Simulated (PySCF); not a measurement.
Gas-phase reaction: 3 CH3SiH3 + C3H6 (cyclic) ⇌ 3 (CH3)2SiH2

Energies from PySCF, thermal terms from the rigid-rotor harmonic-oscillator model, ideal gas at 1 bar. † marks an energy on the PBE0/def2-TZVP geometry and frequencies; other levels use their own. MP2 and CCSD(T) freeze the core. 6-31G* has spherical d functions here. All species are closed-shell singlets. MP2 isn't extrapolated to the basis-set limit; its ΔH°(298 K) is -205.6 kJ in def2-SVP and -234.7 kJ in def2-TZVPP. CCSD(T) isn't extrapolated to the basis-set limit; its ΔH°(298 K) is -197.8 kJ in def2-SVP and -229.9 kJ in def2-TZVPP. The harmonic model lacks anharmonicity and excited electronic states, which grow with temperature; levels with a mode under 35 cm⁻¹ are left out. Internal rotation in CH3SiH3, (CH3)2SiH2 is treated as a harmonic vibration of one conformer, which makes the entropy rough.

```
level               ΔE electronic, kJ  ΔH°(298 K), kJ  ΔS°(298 K), J/K  ΔG°(800 K), kJ
------------------  -----------------  --------------  ---------------  --------------
CCSD(T)/def2-SVP†                -214            -198             -111            -114
HF/6-31G*                        -217            -201             -113            -116
MP2/def2-TZVPP†                  -251            -235             -111            -151
PBE/def2-SVP                     -223            -206             -111            -123
r2SCAN/def2-TZVP†                -253            -237             -111            -153
ωB97X-V/def2-TZVP†               -242            -226             -111            -142
```
ΔH° is lowest at r2SCAN/def2-TZVP† and highest at CCSD(T)/def2-SVP†. No reference value is set beside these.
